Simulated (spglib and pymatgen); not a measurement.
Space group P2₁/c (No. 14); a = 4.671 Å, b = 4.569 Å, c = 14.596 Å, α = γ = 90.00°, β = 90.19°

```csv
atom,site,symmetry,x,y,z
Tl,4e,1,0.2631,0.0147,0.1368
P,4e,1,0.2440,0.0176,0.3762
O,4e,1,0.4253,0.2261,0.4378
O,4e,1,0.0494,0.2008,0.3101
O,4e,1,0.5534,0.3497,0.1916
O,4e,1,0.0663,0.7971,0.4330
```

### Question
List all atoms of the conventional cell.

### Answer
24 atoms, in fractional coordinates:

```tsv
atom	x	y	z
Tl	0.2631	0.0147	0.1368
Tl	0.2631	0.4853	0.6368
Tl	0.7369	0.5147	0.3632
Tl	0.7369	0.9853	0.8632
P	0.2440	0.0176	0.3762
P	0.2440	0.4824	0.8762
P	0.7560	0.5176	0.1238
P	0.7560	0.9824	0.6238
O	0.4253	0.2261	0.4378
O	0.4253	0.2739	0.9378
O	0.5747	0.7261	0.0622
O	0.5747	0.7739	0.5622
O	0.0494	0.2008	0.3101
O	0.0494	0.2992	0.8101
O	0.9506	0.7008	0.1899
O	0.9506	0.7992	0.6899
O	0.4466	0.6503	0.8084
O	0.4466	0.8497	0.3084
O	0.5534	0.1503	0.6916
O	0.5534	0.3497	0.1916
O	0.0663	0.7029	0.9330
O	0.0663	0.7971	0.4330
O	0.9337	0.2029	0.5670
O	0.9337	0.2971	0.0670
```

Coordinates from mp-734337 of the Materials Project (computed, not measured). Worked out with spglib and pymatgen to 0.01 Å.
